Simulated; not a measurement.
The gradient vanishes at this geometry of Ge2(CH3)2 (point group Cs).

```xyz
10

Ge    -0.0114     0.0000     0.8160
Ge     0.0578     0.0000     3.1143
C      1.5993     0.0000    -0.3126
H      2.5056     0.0000     0.2916
H      1.5965    -0.8873    -0.9488
H      1.5965     0.8873    -0.9488
C     -1.6110     0.0000    -0.3358
H     -1.2976     0.0000    -1.3807
H     -2.2179    -0.8858    -0.1476
H     -2.2179     0.8858    -0.1476
```
Charge 0, spin multiplicity 1.

Q: Is this stationary point a minimum or a saddle point for PBE0-D3(BJ)/def2-TZVP, restricted? Give the evidence from the Hessian.

A: First-order saddle, 115i cm⁻¹. Vibrational wavenumbers (cm⁻¹): 115i, 70, 104, 131, 168, 309, 576, 596, 730, 743, 770, 840 (the lowest ones). The lowest imaginary mode moves mainly H8, H9, H10. Stepping along it and relaxing lowers the energy by 0.80 kcal/mol: the network is kept, and the end is three-dimensional, 9 bonds (2 C with 4 neighbours, 1 Ge with 1 neighbour, 1 Ge with 3 neighbours) (that point against this one: another conformation, Ge–Ge–C–H torsions 0/120/121° against 0/60/120/180°), and the point group is then C2v (minimum). The finite-difference Hessian keeps the D3 coordination weights fixed.
